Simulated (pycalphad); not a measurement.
An equivalent pycalphad script:

```python
from pycalphad import Database, equilibrium, calculate, variables as v
import numpy as np
db = Database('COST507.tdb')
comps = ['AL', 'W', 'VA']
phases = ['AL12W', 'AL2W', 'AL4W', 'AL5W', 'AL77W23', 'AL7W3', 'BCC_A2', 'FCC_A1', 'LIQUID']
eq = equilibrium(db, comps, phases, {v.X('W'): 0.495, v.T: np.arange(3050, 499, -50), v.P: 101325, v.N: 1}, output=['HM', 'SM'])
```

Source of the numbers: pycalphad with the COST 507 light-alloy database (1999); pressure 1 atm. No gas phase is included, though pure Al would boil below 3050 K. The database dates from 1999; later assessments differ in places, in temperatures and in the compounds included. Phase fractions are per mole of atoms. Kinetics are ignored, which matters at the lower temperatures.

Results at three of the temperatures:

```
T = 2200.00 K, P = 101325 Pa, N = 1 mol of atoms
G = -145055 J/mol, H = 61874 J/mol, S = 94.06 J/(mol K)  (SER reference)
chemical potentials (J/mol): Al -151644, W -138332
phase             fraction      x(Al)       x(W)
LIQUID              0.6616     0.7249     0.2751
BCC_A2              0.3384     0.0751     0.9249
```

```
T = 1700.00 K, P = 101325 Pa, N = 1 mol of atoms
G = -100327 J/mol, H = 43389 J/mol, S = 84.54 J/(mol K)  (SER reference)
chemical potentials (J/mol): Al -103594, W -96995
phase             fraction      x(Al)       x(W)
AL2W                0.6993     0.6667     0.3333
BCC_A2              0.3007     0.1290     0.8710
```

```
T = 1050.00 K, P = 101325 Pa, N = 1 mol of atoms
G = -53040 J/mol, H = 13791 J/mol, S = 63.65 J/(mol K)  (SER reference)
chemical potentials (J/mol): Al -56744, W -49260
phase             fraction      x(Al)       x(W)
AL4W                0.5882     0.8000     0.2000
BCC_A2              0.4118     0.0836     0.9164
```

Changes of the phase set, refined by bisection:

```csv
T (K),phases above,phases below
1925.6,BCC_A2 + LIQUID,AL2W + BCC_A2
1602.6,AL2W + BCC_A2,AL7W3 + BCC_A2
1580.0,AL7W3 + BCC_A2,AL77W23 + BCC_A2
1571.0,AL77W23 + BCC_A2,AL4W + BCC_A2
```

Database names, with the compositions (at.%) that they take in these runs: AL2W: Al 67 W 33; AL7W3: Al 70 W 30; AL4W: Al 80 W 20. BCC_A2 is bcc.
